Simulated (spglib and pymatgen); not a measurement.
# Cs₂MnSe₂: a form to analyse

Space group Ibam (No. 72); a = 7.601 Å, b = 14.489 Å, c = 6.787 Å, α = 90.00°, β = 90.00°, γ = 90.00°

```tsv
atom	site	symmetry	x	y	z
Cs	8j	..m	0.3354	0.3524	0.0000
Mn	4b	222	0.0000	0.5000	0.2500
Se	8j	..m	0.3224	0.0967	0.0000
```

**Question.** List the strongest reflections for neutron radiation (λ = 1.5401 Å).

**Answer.** Simulated powder pattern, neutron, λ = 1.5401 Å (kinematic, ideal powder, no thermal factors, coherent scattering alone; the 30 strongest lines at most, above 1 %, up to 2θ = 90°):

```
2θ (°)  I/Imax (%)       hkl
------  ----------  --------
23.38           47     (200)
24.55           76     (040)
26.23          100     (002)
27.56           86     (211)
30.31           67     (141)
32.72           68     (231)
36.23           36     (042)
43.57           40     (242)
47.11           32     (213)
48.90           29     (143)
50.19           34     (411)
50.55           32     (233)
53.49           39     (431)
53.69           61     (181)
55.18           39     (352)
59.60           18     (204)
60.15           31     (044)
64.18           41     (372)
64.26           23     (413)
67.10           28     (433)
67.28           43     (183)
74.42           16     (215)
77.09           17     (235)
80.17           19     (640)
80.90           29     (602)
81.94           30  (1 12 1)
82.43           22  (3 11 0)
84.28           23     (581)
86.12           17     (642)
88.35           21  (3 11 2)
```

Structure: Materials Project mp-573947, relaxed with DFT. Analysis: spglib and pymatgen, 0.01 Å.
